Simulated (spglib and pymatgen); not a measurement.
Space group Pmmn, origin choice 1 (No. 59); a = 4.0302 Å, b = 17.9981 Å, c = 9.1111 Å, α = β = γ = 90.00°

```tsv
atom	site	symmetry	x	y	z
Sr	4e	m..	0.0000	0.3603	0.5367
Sr	4e	m..	0.0000	0.1842	0.1139
Sr	2a	mm2	0.0000	0.0000	0.7596
Sr	2b	mm2	0.5000	0.0000	0.1624
Ge	2a	mm2	0.0000	0.0000	0.4204
Ge	4e	m..	0.0000	0.3696	0.1454
Ge	4e	m..	0.0000	0.1943	0.7377
N	4e	m..	0.0000	0.0833	0.2934
```

Q: Do the factor-group analysis of the Γ-point phonons.

A: Point group mmm, 26 atoms in the primitive cell, 78 modes. Γ = 13Ag + 5B1g + 8B2g + 13B3g + 5Au + 13B1u + 13B2u + 8B3u. Acoustic: B1u + B2u + B3u. IR active: 12B1u + 12B2u + 7B3u. Raman active: 13Ag + 5B1g + 8B2g + 13B3g. Silent: 5Au. (Labels as in phonopy's character tables, standard setting.)

Structure: Materials Project mp-601326, relaxed with DFT. Worked out with spglib and pymatgen to 0.01 Å.
